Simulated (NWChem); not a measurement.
Species: C2H4BNO2; SMILES OB1COC=N1

```xyz
10

O     -0.0348     2.1413     0.0000
B     -0.0444     0.7911     0.0000
C      1.1769    -0.2441     0.0000
O      0.4810    -1.5025     0.0000
C     -0.8261    -1.2144     0.0000
N     -1.2508    -0.0098     0.0000
H      0.8465     2.5244     0.0000
H      1.8280    -0.2112     0.8891
H      1.8280    -0.2112    -0.8891
H     -1.4524    -2.1176     0.0000
```
Atoms are numbered in this order, from 1.

Results from NWChem. Pople sets run with spherical d functions. STO-3G and 3-21G are far too small for this property and stand as cheap habits. Geometry: optimised at PBE0/def2-SVP. Field at 589 nm.

```
level            isotropic polarisability (bohr³)  anisotropy (bohr³)
---------------  --------------------------------  ------------------
B3LYP/STO-3G                                    …                   …
B3LYP/6-31G*                                 41.0                23.9
B3LYP/def2-SVP                               42.1                21.9
B3LYP/def2-SVPD                              50.9                22.2
```

Task: Fill in the missing entries.

Result: 
- B3LYP/STO-3G, isotropic polarisability (bohr³): 25.6
- B3LYP/STO-3G, anisotropy (bohr³): 25.1
